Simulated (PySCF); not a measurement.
Gas-phase reaction: Al₂H₆ + 4 O → Al₂O + 3 H₂O

Method: PySCF energies plus ideal-gas RRHO corrections (1 bar). S°(298 K) at PBE0/def2-TZVP differs from the NASA 1993 table for Al₂O (+6 J/mol/K); whether the harmonic model or the table's entry is off was not settled. † marks an energy on the PBE0/def2-TZVP geometry and frequencies; other levels use their own. CCSD(T) freezes the core. Open shells (unrestricted): O (multiplicity 3, electronic degeneracy 9); the rest are closed-shell singlets. Spin-orbit splitting is ignored; it lowers the true energy and changes the entropy of O. Al₂H₆: computed as isolated molecules; such fragments, hydroxides, amides, oligomers or adducts are transient or little studied in the gas. CCSD(T) isn't extrapolated to the basis-set limit; its ΔH°(298 K) is -1729.8 kJ in def2-SVP and -1886.6 kJ in def2-TZVPP. The harmonic model lacks anharmonicity and excited electronic states, which grow with temperature; levels with a mode under 35 cm⁻¹ are left out. Soft modes under 120 cm⁻¹ make the harmonic entropy rough for Al₂O.

| level | ΔE electronic, kJ | ΔH°(298 K), kJ | ΔS°(298 K), J/K | ΔG°(2000 K), kJ |
|---|---|---|---|---|
| CCSD(T)/def2-TZVPP† | -1954 | -1887 | -98 | -1610 |
| PBE/def2-SVP | -2034 | -1970 | -98 | -1692 |
| PBE/def2-TZVP† | -2093 | -2025 | -98 | -1748 |
| PBE0/def2-SVP† | -1898 | -1830 | -98 | -1553 |
| PBE0/def2-TZVP | -1952 | -1885 | -98 | -1608 |
| LDA/def2-TZVP† | -2425 | -2357 | -98 | -2081 |
| ωB97M-V/def2-TZVP† | -2006 | -1938 | -98 | -1662 |
ΔH° is lowest at LDA/def2-TZVP† and highest at PBE0/def2-SVP†. No reference value is set beside these.
